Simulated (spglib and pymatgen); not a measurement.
```cif
data_K4P8Se24Y4
_chemical_formula_sum 'K4 Y4 P8 Se24'
_space_group_name_H-M_alt 'P212121'
_space_group_IT_number 19
_space_group_name_Hall 'P 2ac 2ab'
_cell_length_a 6.84903
_cell_length_b 7.55025
_cell_length_c 21.87114
_cell_angle_alpha 90.000
_cell_angle_beta 90.000
_cell_angle_gamma 90.000
loop_
_atom_site_label
_atom_site_type_symbol
_atom_site_symmetry_multiplicity
_atom_site_Wyckoff_symbol
_atom_site_fract_x
_atom_site_fract_y
_atom_site_fract_z
_atom_site_occupancy
K1 K 4 a 0.87630 0.01950 0.00400 1
Y1 Y 4 a 0.21740 0.68050 0.25130 1
P1 P 4 a 0.32370 0.05190 0.88980 1
P2 P 4 a 0.30780 0.17140 0.33450 1
Se1 Se 4 a 0.37040 0.04860 0.24290 1
Se2 Se 4 a 0.11930 0.03960 0.48200 1
Se3 Se 4 a 0.08810 0.23660 0.62880 1
Se4 Se 4 a 0.06750 0.37240 0.33120 1
Se5 Se 4 a 0.61150 0.23410 0.11980 1
Se6 Se 4 a 0.07460 0.36760 0.17040 1
```

Which lines does a powder of this crystal give with Mo Kα radiation (λ = 0.71073 Å)?

Simulated powder pattern, Mo Kα, λ = 0.71073 Å (kinematic, ideal powder, no thermal factors, no anomalous dispersion; the 30 strongest lines at most, above 1 %, up to 2θ = 45°):

```
2θ (°)   d (Å)  I/Imax (%)             hkl
------  ------  ----------  --------------
3.72    10.936         100           (002)
7.02     5.805          14           (102)
8.25     4.942          21           (111)
11.43    3.568          11           (022)
12.06    3.383          11           (201)
12.34    3.306          14           (120)
12.89    3.165          20           (122)
13.09    3.119          17           (210)
13.14    3.107          37           (024)
13.22    3.087          26           (211)
13.56    3.011          33           (123)
14.07    2.902          10           (204)
14.24    2.867          18           (213)
14.29    2.858          29           (025)
14.36    2.843          36           (107)
14.94    2.734          21           (008)
15.08    2.709          37           (214)
15.35    2.660          36           (117)
15.49    2.638          11           (125)
16.22    2.520          31           (221)
16.37    2.496          11           (206)
16.98    2.407          14     (027)+(118)
17.25    2.370          11           (216)
17.41    2.349          14           (131)
19.55    2.093          14           (313)
22.60    1.813          13           (141)
24.34    1.686          10           (331)
24.48    1.677          14  (2 1 11)+(046)
25.20    1.629          11           (238)
27.42    1.500          16  (424)+(1 2 13)
```

Structure: Materials Project mp-571057, relaxed with DFT. By spglib and pymatgen, symprec 0.01 Å.
